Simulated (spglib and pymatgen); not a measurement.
```cif
data_Cl36Pd18
_chemical_formula_sum 'Pd18 Cl36'
_space_group_name_H-M_alt 'R-3 :H'
_space_group_IT_number 148
_space_group_name_Hall '-R 3'
_cell_length_a 13.14379
_cell_length_b 13.14379
_cell_length_c 8.91071
_cell_angle_alpha 90.000
_cell_angle_beta 90.000
_cell_angle_gamma 120.000
loop_
_atom_site_label
_atom_site_type_symbol
_atom_site_symmetry_multiplicity
_atom_site_Wyckoff_symbol
_atom_site_fract_x
_atom_site_fract_y
_atom_site_fract_z
_atom_site_occupancy
Pd1 Pd 18 f 0.16680 0.06670 0.15326 1
Cl1 Cl 18 f 0.03343 0.26433 0.00060 1
Cl2 Cl 18 f 0.09923 0.16543 0.30203 1
```

Q: Describe the stacking of atomic layers parallel to (001) and the surface mesh of an ideal cut.

A: Surface mesh 13.144 Å × 13.144 Å, angle 120.0°, area 149.61 Å². The stacking repeats (up to a lateral shift) every 2.970 Å. Layers (atoms within 0.1 Å grouped), per mesh:

```json
[
 {"layer": "1", "height (Å)": "0.00", "atoms": "Pd3", "gap to next (Å)": "0.24"},
 {"layer": "2", "height (Å)": "0.24", "atoms": "Pd3", "gap to next (Å)": "1.09"},
 {"layer": "3", "height (Å)": "1.33", "atoms": "Cl3", "gap to next (Å)": "0.28"},
 {"layer": "4", "height (Å)": "1.60", "atoms": "Cl6", "gap to next (Å)": "0.28"},
 {"layer": "5", "height (Å)": "1.88", "atoms": "Cl3", "gap to next (Å)": "1.09"}
]
```

The structure is the DFT-relaxed one (GGA, GGA+U or r2SCAN) of Materials Project entry mp-29487. By spglib and pymatgen, symprec 0.01 Å.
